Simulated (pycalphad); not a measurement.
All values are pycalphad results on the COST 507 light-alloy database (1999) (1 atm), not direct measurements. The data set is of 1999 and partly superseded. Amounts are mole fractions of atoms. Diffusion is slow at the low end, where real alloys seldom reach equilibrium.

**Question.** Give the equilibrium state of Ti-18.72Ta (at.%) at 750 K.

**Answer.** HCP_A3, fraction 0.777, with 2.4 Ta at.%; BCC_A2, fraction 0.223, with 75.5 Ta at.%.

**Question.** Give the equilibrium state of Ti-18.72Ta (at.%) at 2150 K.

**Answer.** 
```
T = 2150.00 K, P = 101325 Pa, N = 1 mol of atoms
G = -149105 J/mol, H = 79954 J/mol, S = 106.54 J/(mol K)  (SER reference)
chemical potentials (J/mol): Ti -144244, Ta -170212
phase             fraction      x(Ti)      x(Ta)
LIQUID              0.9160     0.8214     0.1786
BCC_A2              0.0840     0.7190     0.2810
```

BCC_A2 is bcc; HCP_A3 is hcp.
